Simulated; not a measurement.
## (NaBr)3(SrS)1 [001] superlattice, started as rocksalt type: phonons and vibrational spectra

How does (NaBr)3(SrS)1 [001] superlattice, started as rocksalt type vibrate, and is this structure a minimum?

Calculated with an electronic-structure code; DFT PBE, scalar-relativistic, plane waves, PAW.

Most raw output is cut from this account.

The structure was built from a prototype and need not be the compound's stable phase.

## (1) The starting structure

It takes space group P4/mmm (No. 123, tetragonal). Conventional cell: a = 4.230 Å, b = 4.230 Å, c = 11.965 Å, α = 90.00°, β = 90.00°, γ = 90.00°. Nearest to Br lie 5 Na at 2.99 Å and 1 Sr at 2.99 Å. Nearest to Br lie 6 Na at 2.99 Å. Nearest to Na lie 5 Br at 2.99 Å and 1 S at 2.99 Å. Nearest to Na lie 6 Br at 2.99 Å. Nearest to S lie 2 Na at 2.99 Å and 4 Sr at 2.99 Å. Sr has 2 Br at 2.99 Å and 4 S at 2.99 Å nearest. Farther neighbours and most contacts between anions are not listed.

## (2) Relaxation

The cell and atoms are relaxed, since residual forces and stress would shift the frequencies.

input.yaml reads:

```yaml
crystal:
  lattice:
    - [2.99125, 2.99125, 0.0]
    - [-2.99125, 2.99125, 0.0]
    - [0.0, 0.0, 11.965]
  atoms:
    - { symbol: Br, position: [0.5, 0.5, 0.0] }
    - { symbol: Br, position: [0.0, 0.0, 0.25] }
    - { symbol: Br, position: [0.5, 0.5, 0.5] }
    - { symbol: Na, position: [0.0, 0.0, 0.0] }
    - { symbol: Na, position: [0.5, 0.5, 0.25] }
    - { symbol: Na, position: [0.0, 0.0, 0.5] }
    - { symbol: S, position: [0.0, 0.0, 0.75] }
    - { symbol: Sr, position: [0.5, 0.5, 0.75] }
kpoints:
  mp_grid: { grid: [6, 6, 2] }
hamiltonian:
  xc: pbe
scf:
  occupations: { method: gaussian, width: 0.02 }
output:
  forces: true
  stress: true
  eigenvalues: true
  write_density: true
  write_potential: true
  elf: true
  volumetric_format: npy
relax:
  adjacent_minimum: "off"
  f_tol: 0.005
  max_steps: 80
  cell: { stress_tol: 0.05 }
```

Run with:

```console
$ dft run input.yaml --threads 4 --pin off --max-ram 14336MiB --backend cpu --events-out ev --progress --plain --runs-dir out
```

Elapsed: 21 s, on 4 threads of Arm Neoverse V1, shared host; peak memory 0.64 GiB; 81 s of CPU time.

Step by step:

```tsv
step	energy less that of the first step (eV)	largest force component (eV/Å)	pressure (GPa)	volume (Å³)
1	0.0000	0.5158	0.98	214.12
2	-0.0633	0.2976	-0.18	220.94
3	-0.0871	0.0607	0.02	219.89
4	-0.0905	0.0248	0.05	220.00
5	-0.0912	0.0054	-0.01	220.72
6	-0.0913	0.0033	0.01	220.61
7*	-0.0915	0.0033	0.00	220.61
```

Relaxation steps marked * repeat the geometry before them on a plane-wave basis chosen anew for their cell, so energy and pressure can jump there.

The run keeps the 16 symmetry operations that it works with, so distortions that break them were not tested.

```tsv
conventional cell, symmetrised	before	after	change
a (Å)	4.230	4.252	+0.5 %
b (Å)	4.230	4.252	+0.5 %
c (Å)	11.965	12.203	+2.0 %
volume (Å³/atom)	26.76	27.58	+3.0 %
```

The atoms that moved most (Å, as changes of fractional coordinates times the final cell):

```tsv
atom	dx	dy	dz	length
Na6	0.000	0.000	0.123	0.123
Na4	0.000	0.000	-0.123	0.123
Br1	0.000	0.000	0.071	0.071
Br3	0.000	0.000	-0.071	0.071
```

Numbers from this step:

```yaml
pressure: 0.004270 GPa
gap_on_the_k_mesh: 2.780 eV
volume_per_atom: 27.58 Å³
direct_gap_on_mesh: 2.780 eV
```

Electrostatic potential energy in the ac plane at fractional y = 0.000, with atoms of Br and Na and S within 0.2 Å of it. With pseudopotentials it is smooth inside the atoms' cores, unlike the true potential.

Ten even steps from '_' (-63 eV) to '@' (8 eV), each cell a mean:
```
__::##@@@@@@@@@@@@@@@@%%++..
##%%@@@@@@@@@@@@@@@@@@@@%%##
@@@@@@@@@@@@@@@@@@@@@@@@@@@@
@@@@@@@@@@@@@@@@@@@@@@@@@@@@
++**%%@@@@@@@@@@@@@@@@@@##**
++==++%%@@@@@@@@@@@@@@##====
====**@@@@@@@@@@@@@@@@%%++==
##%%@@@@@@@@@@@@@@@@@@@@%%##
@@@@@@@@@@@@@@@@@@@@@@@@@@@@
@@@@@@@@@@@@@@@@@@@@@@@@@@@@
==**%%@@@@@@@@@@@@@@@@@@##++
__..##%%@@@@@@@@@@@@@@%%++__
--++%%@@@@@@@@@@@@@@@@@@##==
%%@@@@@@@@@@@@@@@@@@@@@@@@@@
@@@@@@@@@@@@@@@@@@@@@@@@@@@@
@@@@@@@@@@@@@@@@@@@@@@@@@@@@
--==##@@@@@@@@@@@@@@@@@@**==
____--%%@@@@@@@@@@@@@@##..__
____==%%@@@@@@@@@@@@@@##::__
**##%%@@@@@@@@@@@@@@@@@@%%##
@@@@@@@@@@@@@@@@@@@@@@@@@@@@
@@@@@@@@@@@@@@@@@@@@@@@@@@@@
##%%@@@@@@@@@@@@@@@@@@@@%%%%
..--##@@@@@@@@@@@@@@@@%%**::
```
Columns run along a (4.3 Å; values clipped at the 3rd and 97th percentile), rows up along c (12.2 Å). Atoms in or near the plane, at fractional coordinates: Br at (0.00, 0.25), Na at (0.00, 0.99), Na at (0.00, 0.51), S at (0.00, 0.75).

Valence density in the ac plane at fractional y = 0.000, with atoms of Br and Na and S within 0.2 Å of it. It is the smooth field of the valence electrons, not physical close to the nuclei.

Ten steps, logarithmic in the rise over the least value, from '_' (0 e/Å³) to '@' (17 e/Å³), each cell a mean:
```
@@%%==..______________..**%%
==--..__________________::--
____________________________
::::....______________....::
==----::..__________..::----
::--==--..________..::--==--
--==--::..________..::--==--
----::..____________..::::--
......__________________....
..__________________________
##++::__________________--**
@@%%==..______________..**@@
##**::________________..==**
....______________________..
____________________________
::::....______________....::
====--::..__________..::--==
::--==--..________..::--==--
--====--..________..::--==--
----::..____________..::----
......__________________....
____________________________
--::____________________..--
@@##--________________..++%%
```
Columns run along a (4.3 Å), rows up along c (12.2 Å). Atoms in or near the plane, at fractional coordinates: Br at (0.00, 0.25), Na at (0.00, 0.99), Na at (0.00, 0.51), S at (0.00, 0.75).

ELF in the ac plane at fractional y = 0.000, with atoms of Br and Na and S within 0.2 Å of it. It is the smooth field of the valence electrons, not physical close to the nuclei.

Values, 24 rows by 14 columns, each cell a mean:
```
0.38 0.54 0.48 0.11 0.01 0.02 0.03 0.03 0.02 0.01 0.02 0.22 0.57 0.49
0.38 0.30 0.12 0.02 0.01 0.02 0.02 0.02 0.02 0.02 0.01 0.04 0.19 0.34
0.19 0.20 0.20 0.17 0.10 0.04 0.02 0.02 0.03 0.06 0.12 0.18 0.20 0.19
0.79 0.77 0.73 0.62 0.43 0.18 0.06 0.03 0.08 0.28 0.51 0.67 0.75 0.78
0.77 0.82 0.85 0.81 0.68 0.38 0.12 0.06 0.18 0.52 0.74 0.83 0.85 0.81
0.11 0.43 0.82 0.85 0.76 0.47 0.15 0.07 0.23 0.61 0.80 0.86 0.72 0.28
0.35 0.60 0.84 0.84 0.75 0.45 0.14 0.07 0.22 0.59 0.79 0.86 0.78 0.49
0.84 0.85 0.83 0.76 0.61 0.31 0.09 0.05 0.14 0.44 0.68 0.79 0.84 0.85
0.61 0.61 0.57 0.47 0.29 0.11 0.04 0.03 0.05 0.17 0.36 0.51 0.59 0.61
0.09 0.07 0.06 0.05 0.04 0.02 0.02 0.02 0.02 0.03 0.05 0.06 0.06 0.08
0.52 0.50 0.27 0.04 0.01 0.02 0.02 0.02 0.02 0.01 0.01 0.09 0.39 0.52
0.28 0.50 0.53 0.13 0.01 0.02 0.03 0.03 0.03 0.01 0.02 0.27 0.59 0.42
0.54 0.55 0.34 0.05 0.01 0.02 0.03 0.03 0.02 0.02 0.01 0.12 0.46 0.56
0.15 0.10 0.03 0.01 0.01 0.01 0.02 0.02 0.02 0.01 0.01 0.01 0.05 0.12
0.32 0.30 0.24 0.14 0.05 0.02 0.01 0.01 0.01 0.03 0.08 0.18 0.27 0.31
0.82 0.80 0.73 0.59 0.36 0.12 0.03 0.01 0.05 0.20 0.44 0.65 0.76 0.81
0.69 0.80 0.86 0.81 0.67 0.34 0.08 0.03 0.14 0.49 0.73 0.84 0.85 0.76
0.03 0.22 0.77 0.86 0.77 0.47 0.12 0.04 0.21 0.62 0.81 0.87 0.58 0.11
0.20 0.43 0.82 0.85 0.75 0.44 0.11 0.04 0.19 0.59 0.80 0.87 0.70 0.32
0.86 0.86 0.84 0.75 0.58 0.26 0.06 0.02 0.10 0.39 0.65 0.79 0.85 0.86
0.71 0.68 0.59 0.41 0.20 0.06 0.02 0.01 0.02 0.10 0.28 0.49 0.63 0.69
0.10 0.10 0.08 0.05 0.02 0.01 0.01 0.01 0.01 0.02 0.03 0.06 0.09 0.10
0.36 0.28 0.10 0.02 0.01 0.02 0.02 0.02 0.02 0.01 0.01 0.03 0.17 0.32
0.42 0.55 0.47 0.10 0.01 0.02 0.03 0.03 0.03 0.02 0.02 0.20 0.56 0.51
```
Columns run along a (4.3 Å), rows up along c (12.2 Å). Atoms in or near the plane, at fractional coordinates: Br at (0.00, 0.25), Na at (0.00, 0.99), Na at (0.00, 0.51), S at (0.00, 0.75).

In this step the volume went from 26.76 to 27.58 Å³/atom.

## (3) Relaxing to small forces for the phonons

Phonons need a cell at rest on their own settings, so the relaxation is repeated with tight tolerances on forces and stress on the k mesh and occupations of the first response run.

input.yaml reads:

```yaml
crystal:
  lattice:
    - [3.0065528413, 3.0065528413, 0.0]
    - [-3.0065528413, 3.0065528413, 0.0]
    - [0.0, 0.0, 12.2028738547]
  atoms:
    - { symbol: Br, position: [0.5, 0.5, 0.0057790959] }
    - { symbol: Br, position: [0.0, 0.0, 0.25] }
    - { symbol: Br, position: [0.5, 0.5, 0.4942209041] }
    - { symbol: Na, position: [0.0, 0.0, -0.010118739] }
    - { symbol: Na, position: [0.5, 0.5, 0.25] }
    - { symbol: Na, position: [0.0, 0.0, 0.510118739] }
    - { symbol: S, position: [0.0, 0.0, 0.75] }
    - { symbol: Sr, position: [0.5, 0.5, 0.75] }
kpoints:
  mp_grid: { grid: [8, 8, 2] }
hamiltonian:
  xc: pbe
scf:
  occupations: { method: fixed }
output:
  forces: true
  stress: true
  eigenvalues: true
relax:
  adjacent_minimum: "off"
  f_tol: 0.001
  max_steps: 60
  cell: { stress_tol: 0.01 }
```

Run time: 16 s. Hardware: 4 threads; peak memory 0.68 GiB.

Little changed from the start: no atom moved by 0.005 Å and no cell edge by 0.1 %.

Numbers from this step:

| Quantity | Value |
| --- | --- |
| pressure | 1.94e-4 GPa |
| gap on the k-mesh | 2.777 eV |
| direct gap on mesh | 2.777 eV |

The largest force component left is 0.12 meV/Å and the pressure is 0.000 GPa, within the tolerances set. The cell now holds 27.58 Å³/atom.

## (4) Zone-centre response

The zone centre is the only wavevector solved here; it holds the modes that light can see, as far as symmetry allows. The response to a homogeneous field gives the Born charges and the dielectric tensor, and its change with displacement the Raman tensors.

input.yaml reads:

```yaml
crystal:
  lattice:
    - [3.0066910173, 3.0066910173, 0.0]
    - [-3.0066910173, 3.0066910173, 0.0]
    - [0.0, 0.0, 12.2039136994]
  atoms:
    - { symbol: Br, position: [0.5, 0.5, 0.0057154107] }
    - { symbol: Br, position: [0.0, 0.0, 0.25] }
    - { symbol: Br, position: [0.5, 0.5, 0.4942845893] }
    - { symbol: Na, position: [0.0, 0.0, -0.0100674673] }
    - { symbol: Na, position: [0.5, 0.5, 0.25] }
    - { symbol: Na, position: [0.0, 0.0, 0.5100674673] }
    - { symbol: S, position: [0.0, 0.0, 0.75] }
    - { symbol: Sr, position: [0.5, 0.5, 0.75] }
kpoints:
  mp_grid: { grid: [8, 8, 2] }
hamiltonian:
  xc: pbe
scf:
  occupations: { method: fixed }
output:
  eigenvalues: true
phonons:
  method: dfpt
  dielectric: true
  rigid_motions: translations
  raman: true
```

Wall time 6.2 min (4 threads); peak memory 2.8 GiB; 24 min of CPU time.

This step gave:

- sum-rule residual before enforcement: 0.001118 eV/Å²
- miss of the charge sum rule: 0.02672 e
- estimated error of the dielectric tensor: 0.01498
- estimated error of the Born charges: 0.01581 e
- point group: 4/mmm
- highest optical mode at the zone centre (no LO-TO term): 190.6 cm⁻¹
- lowest optical zone-centre mode: 42.1 cm⁻¹
- mean high-frequency dielectric constant: 3.277
- largest Born charge (third of the trace): 2.304 e
- mean static dielectric constant: 8.564
- top of the zone-centre spectrum with the field: 246.1 cm⁻¹

Without the LO-TO term. Patterns of degenerate modes are one choice out of their space. The modes at Γ (shares of kinetic energy by element, %):

```tsv
mode	frequency (cm⁻¹)	symmetry	Br %	Na %	S %	Sr %
1	0.0	acoustic	56	16	7	20
2	0.0	acoustic	56	16	7	20
3	0.0	acoustic	56	16	7	20
4	42.1	Eu	55	18	6	21
5	42.1	Eu	55	18	6	21
6	46.4	Eg	83	17	0	0
7	46.4	Eg	83	17	0	0
8	61.0	Eu	47	8	8	37
9	61.0	Eu	47	8	8	37
10	69.7	A2u	75	6	2	17
11	99.2	A1g	75	25	0	0
12	107.5	A2u	27	69	4	1
13	125.9	Eu	24	76	0	0
14	125.9	Eu	24	76	0	0
15	132.3	A2u	24	24	14	37
16	133.7	Eg	17	83	0	0
17	133.7	Eg	17	83	0	0
18	133.9	Eu	18	82	0	1
19	133.9	Eu	18	82	0	1
20	142.0	A2u	16	64	9	11
21	154.0	A1g	25	75	0	0
22	182.1	Eu	0	0	79	21
23	182.1	Eu	0	0	79	21
24	190.6	A2u	2	21	64	13
```

Displacements in mode 4 (42.1 cm⁻¹), the largest set to 1:
```
Br1  0.00 -0.15  0.00
Br2  0.00  0.95  0.00
Br3  0.00 -0.15  0.00
Na4  0.00 -0.18  0.00
Na5  0.00  1.00  0.00
Na6  0.00 -0.18  0.00
S7   0.00 -0.52  0.00
Sr8  0.00 -0.57  0.00
```

Displacements in mode 21 (154.0 cm⁻¹), the largest set to 1:
```
Br1  0.00  0.00 -0.31
Br2  0.00  0.00  0.00
Br3  0.00  0.00  0.31
Na4  0.00  0.00  1.00
Na5  0.00  0.00  0.00
Na6  0.00  0.00 -1.00
S7   0.00  0.00  0.00
Sr8  0.00  0.00  0.00
```

Optical modes at the zone centre, without and with the macroscopic field of the longitudinal modes; each column is sorted by frequency, so a row need not hold one and the same mode. Modes with and without the field, by row:

```tsv
rank among optical modes	no field (cm⁻¹)	q along (1, 0, 0) (cm⁻¹)	q along (0, 0, 1) (cm⁻¹)
1	42.1	42.1	42.1
2	42.1	42.2	42.1
3	46.4	46.4	46.4
4	46.4	46.4	46.4
5	61	61	61
6	61	62.3	61
7	69.7	69.7	76.8
8	99.2	99.2	99.2
9	107.5	107.5	115.2
10	125.9	125.9	125.9
11	125.9	129.7	125.9
12	132.3	132.3	133
13	133.7	133.7	133.7
14	133.7	133.7	133.7
15	133.9	133.9	133.9
16	133.9	142	133.9
17	142	148.4	154
18	154	154	177.4
19	182.1	182.1	182.1
20	182.1	190.6	182.1
21	190.6	246.1	218.1
```

Born charge (rows field, columns displacement) (e), principal values of the symmetric part by kind of site:

```tsv
atom	atoms with these values	low	middle	high	mean
Br1	2	-1.35	-1.09	-1.09	-1.18
Br2	1	-1.28	-1.17	-1.17	-1.20
Na4	2	1.12	1.12	1.16	1.13
Na5	1	1.14	1.14	1.26	1.18
S7	1	-2.55	-2.55	-1.49	-2.20
Sr8	1	1.88	2.52	2.52	2.30
```

In full for Na5:

```
1.14 0.00 0.00
0.00 1.14 0.00
0.00 0.00 1.26
```

High-frequency dielectric tensor:

```
3.33 0.00 0.00
0.00 3.33 0.00
0.00 0.00 3.16
```

Static dielectric tensor (ions relaxed, fixed cell):

```
8.28 0.00 0.00
0.00 8.28 0.00
0.00 0.00 9.14
```

Transverse modes. Infrared lines, with heights relative to the strongest:

```tsv
position (cm⁻¹)	lines merged	relative intensity
42	1	0.1
46	1	0.0
61	1	2.1
70	1	8.0
99	1	0.0
108	1	13
126	1	38
132	1	2.7
134	2	33
142	1	33
154	1	0.0
182	1	100
191	1	7.6
```

Activity x (w_L - w)^4 (n + 1)/w, 532 nm, 300 K; modes without the macroscopic field alone. Raman lines, with heights relative to the strongest:

```tsv
position (cm⁻¹)	lines merged	relative intensity
42	1	0.0
46	1	73
61	1	0.0
70	1	0.0
99	1	100
108	1	0.0
126	1	0.0
132	1	0.0
134	2	5.6
142	1	0.0
154	1	37
182	1	0.0
191	1	0.0
```

Before it was imposed, the acoustic sum rule was missed by 0.0011 eV/Å² and the charge sum rule by 0.027 e. Small misses are needed for a sound result but don't prove that mesh and cutoff are converged. The lowest optical mode is real, 42.1 cm⁻¹.

## (5) Isotope substitution, element Br, natural mass 79.904 amu

An isotope changes the mass and not the force constants, so no new electronic calculation is needed; the shifts show which modes move this element.

The same force constants with the mass of Br changed from 79.904 to 80.916 u (phonopy, no LO-TO term). Both lists are sorted by frequency; levels can cross, so a row need not hold one and the same mode. Modes under 3 cm⁻¹ are left out. Isotope shifts, by row:

```tsv
q	rank	natural mass (cm⁻¹)	changed mass (cm⁻¹)
0 0 0	4	42.1	41.96
0 0 0	5	42.1	41.96
0 0 0	6	46.38	46.14
0 0 0	7	46.38	46.14
0 0 0	8	61.05	60.87
0 0 0	9	61.05	60.87
0 0 0	10	69.68	69.35
0 0 0	11	99.23	98.77
0 0 0	12	107.5	107.3
0 0 0	13	125.9	125.8
0 0 0	14	125.9	125.8
0 0 0	15	132.3	132.1
0 0 0	16	133.7	133.6
0 0 0	17	133.7	133.6
0 0 0	18	133.9	133.8
0 0 0	19	133.9	133.8
0 0 0	20	142	141.8
0 0 0	21	154	153.8
0 0 0	22	182.1	182.1
0 0 0	23	182.1	182.1
0 0 0	24	190.6	190.5
```

A mode of this element alone would shift by -0.63 %. The highest zone-centre frequency without the field goes from 190.6 to 190.5 cm⁻¹ (-0.0 %). The product of the frequency ratios over all optical modes at Γ is 0.956; the product rule, (m/m′)^(3k/2) (M′/M)^(3/2) with k = 3 such atoms and M the mass of the cell, gives 0.955.

## (6) Another isotope, element S, natural mass 32.06 amu

The same for S, from 32.06 to 33.97 u.

A mode of this element alone would shift by -2.85 %. The highest zone-centre frequency without the field goes from 190.6 to 187.2 cm⁻¹ (-1.8 %). The product of the frequency ratios over all optical modes at Γ is 0.924; the product rule, (m/m′)^(3k/2) (M′/M)^(3/2) with k = 1 such atoms and M the mass of the cell, gives 0.923.

## (7) Another isotope, element Sr, natural mass 87.62 amu

The same for Sr, from 87.62 to 85.91 u.

The same force constants with the mass of Sr changed from 87.620 to 85.909 u (phonopy, no LO-TO term). Both lists are sorted by frequency; levels can cross, so a row need not hold one and the same mode. Modes under 3 cm⁻¹ are left out. Isotope shifts, by row:

```tsv
q	rank	natural mass (cm⁻¹)	changed mass (cm⁻¹)
0 0 0	4	42.1	42.19
0 0 0	5	42.1	42.19
0 0 0	6	46.38	46.38
0 0 0	7	46.38	46.38
0 0 0	8	61.05	61.27
0 0 0	9	61.05	61.27
0 0 0	10	69.68	69.8
0 0 0	11	99.23	99.23
0 0 0	12	107.5	107.5
0 0 0	13	125.9	125.9
0 0 0	14	125.9	125.9
0 0 0	15	132.3	132.8
0 0 0	16	133.7	133.7
0 0 0	17	133.7	133.7
0 0 0	18	133.9	133.9
0 0 0	19	133.9	133.9
0 0 0	20	142	142.1
0 0 0	21	154	154
0 0 0	22	182.1	182.5
0 0 0	23	182.1	182.5
0 0 0	24	190.6	190.8
```

A mode of this element alone would shift by +0.99 %. The highest zone-centre frequency without the field goes from 190.6 to 190.8 cm⁻¹ (+0.1 %). The product of the frequency ratios over all optical modes at Γ is 1.024; the product rule, (m/m′)^(3k/2) (M′/M)^(3/2) with k = 1 such atoms and M the mass of the cell, gives 1.024.

## (8) What came out

- space group after relaxation (within 0.01 Å): P4/mmm
- volume per atom: 27.6 Å³
- gap on the k-mesh: 2.78 eV
- highest optical mode at the zone centre (no LO-TO term): 191 cm⁻¹
- top of the zone-centre spectrum with the field: 246 cm⁻¹
- lowest optical zone-centre mode: 42.1 cm⁻¹
- mean high-frequency dielectric constant: 3.28
- mean static dielectric constant: 8.56
- largest Born charge (third of the trace): 2.30 e
- imaginary modes at Γ (the only wavevector solved): none

The structure is stable against zone-centre distortions, since no mode there is imaginary; other wavevectors were not solved, so zone-boundary instabilities are untested. Without the field, the optical modes at Γ span 42 to 191 cm⁻¹. No dispersion was computed. With the macroscopic field of the longitudinal modes the top of the zone-centre spectrum lies at 246 cm⁻¹, against 191 cm⁻¹ without it. Lattice motion raises the mean dielectric constant from 3.277 to 8.564. The strongest infrared line is at 182 cm⁻¹. Averaged over orientations, the strongest Raman line at 532 nm and 300 K is at 99 cm⁻¹. The starting cell was built on a prototype and not taken from a measurement, so the phase need not exist. These are harmonic frequencies at zero temperature: anharmonic shifts, linewidths and thermal expansion are left out.

[Logs are printed without paths, hosts, clocks, repeated set-up lines and the standing remarks that a program may print on its own settings, such as how far it seeks lower states.]

[Hosts, paths, dates, database ids (printed as entryN), source tags and the programs' standing remarks are cut or masked in the printed files.]
